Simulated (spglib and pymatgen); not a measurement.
**BaSiO$_{3}$ in P2₁2₁2₁**

Space group P2₁2₁2₁ (No. 19); a = 4.6380 Å, b = 5.6917 Å, c = 12.7079 Å, α = 90.00°, β = 90.00°, γ = 90.00°

```tsv
atom	site	symmetry	x	y	z
Ba	4a	1	0.2294	0.6844	0.1421
Si	4a	1	0.6811	0.1965	0.0730
O	4a	1	0.2598	0.4198	0.4064
O	4a	1	0.2495	0.1216	0.8325
O	4a	1	0.3292	0.2232	0.0426
```

Problem. Generate every atomic position in the conventional cell.

Solution. 20 atoms, in fractional coordinates:

| atom | x | y | z |
|---|---|---|---|
| Ba | 0.2294 | 0.6844 | 0.1421 |
| Ba | 0.2706 | 0.3156 | 0.6421 |
| Ba | 0.7294 | 0.8156 | 0.8579 |
| Ba | 0.7706 | 0.1844 | 0.3579 |
| Si | 0.1811 | 0.3035 | 0.9270 |
| Si | 0.3189 | 0.6965 | 0.4270 |
| Si | 0.6811 | 0.1965 | 0.0730 |
| Si | 0.8189 | 0.8035 | 0.5730 |
| O | 0.2402 | 0.5802 | 0.9064 |
| O | 0.2598 | 0.4198 | 0.4064 |
| O | 0.7402 | 0.9198 | 0.0936 |
| O | 0.7598 | 0.0802 | 0.5936 |
| O | 0.2495 | 0.1216 | 0.8325 |
| O | 0.2505 | 0.8784 | 0.3325 |
| O | 0.7495 | 0.3784 | 0.1675 |
| O | 0.7505 | 0.6216 | 0.6675 |
| O | 0.1708 | 0.7768 | 0.5426 |
| O | 0.3292 | 0.2232 | 0.0426 |
| O | 0.6708 | 0.7232 | 0.4574 |
| O | 0.8292 | 0.2768 | 0.9574 |

The structure is the DFT-relaxed one (GGA, GGA+U or r2SCAN) of Materials Project entry mp-7339. Worked out with spglib and pymatgen to 0.01 Å.
